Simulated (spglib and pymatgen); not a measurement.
Simulated powder pattern, Co Kα, λ = 1.79026 Å (kinematic, ideal powder, no thermal factors, no anomalous dispersion; the 14 strongest lines at most, above 1 %, up to 2θ = 90°):

```json
[
 {"2θ (°)": "34.75", "I/Imax (%)": "100"},
 {"2θ (°)": "40.35", "I/Imax (%)": "50"},
 {"2θ (°)": "58.38", "I/Imax (%)": "35"},
 {"2θ (°)": "69.76", "I/Imax (%)": "42"},
 {"2θ (°)": "73.36", "I/Imax (%)": "12"},
 {"2θ (°)": "87.22", "I/Imax (%)": "6.1"}
]
```

Task: Which structure gives this pattern?
(A) SmBi3, I4/mmm (No. 139), a = b = 4.6522 Å, c = 11.3125 Å, α = β = γ = 90.00°
(B) PmSm3, I4/mmm (No. 139), a = b = 5.1436 Å, c = 10.2902 Å, α = β = γ = 90.00°
(C) Nd3Sm, Pm-3m (No. 221), a = b = c = 5.1913 Å, α = β = γ = 90.00°
(D) Pm3Sm, Pm-3m (No. 221), a = b = c = 5.1577 Å, α = β = γ = 90.00°

Result: C, Nd3Sm, Pm-3m (No. 221), a = b = c = 5.1913 Å, α = β = γ = 90.00°

Other candidates: PmSm3, DFT-relaxed, Materials Project mp-1186633; SmBi3, DFT-relaxed, Materials Project mp-972658; Pm3Sm, DFT-relaxed, Materials Project mp-1186530.

The structure is the DFT-relaxed one (GGA, GGA+U or r2SCAN) of Materials Project entry mp-974066. Analysis: spglib and pymatgen, 0.01 Å.
